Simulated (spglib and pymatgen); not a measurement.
Simulated powder pattern, Cu Kα1, λ = 1.54056 Å (kinematic, ideal powder, no thermal factors, no anomalous dispersion; the 14 strongest lines at most, above 1 %, up to 2θ = 90°):

```csv
2θ (°),I/Imax (%)
17.78,25
19.07,40
24.18,19
29.14,30
30.39,33
31.55,42
32.99,25
35.24,100
36.70,68
39.20,64
40.84,86
58.00,19
59.62,32
62.84,17
```

Q: Pick the candidate that matches the pattern.
A. DySi3Ni5, Pnma (No. 62), a = 18.5651 Å, b = 3.7596 Å, c = 6.5736 Å, α = β = γ = 90.00°
B. Dy2Ti3Si4, P4₁2₁2 (No. 92), a = b = 7.0472 Å, c = 12.9359 Å, α = β = γ = 90.00°
C. Ti2SiNi3, P6₃/mmc (No. 194), a = b = 4.7984 Å, c = 7.5028 Å, α = β = 90.00°, γ = 120.00°
D. Ti2Cr3Si, P6₃/mmc (No. 194), a = b = 4.7987 Å, c = 8.0515 Å, α = β = 90.00°, γ = 120.00°

A: B, Dy2Ti3Si4, P4₁2₁2 (No. 92), a = b = 7.0472 Å, c = 12.9359 Å, α = β = γ = 90.00°

Other candidates: Ti2Cr3Si, DFT-relaxed, Materials Project mp-1217151; DySi3Ni5, DFT-relaxed, Materials Project mp-1213227; Ti2SiNi3, DFT-relaxed, Materials Project mp-1208276.

Structure: Materials Project mp-19950, relaxed with DFT. (spglib and pymatgen; tolerance 0.01 Å.)
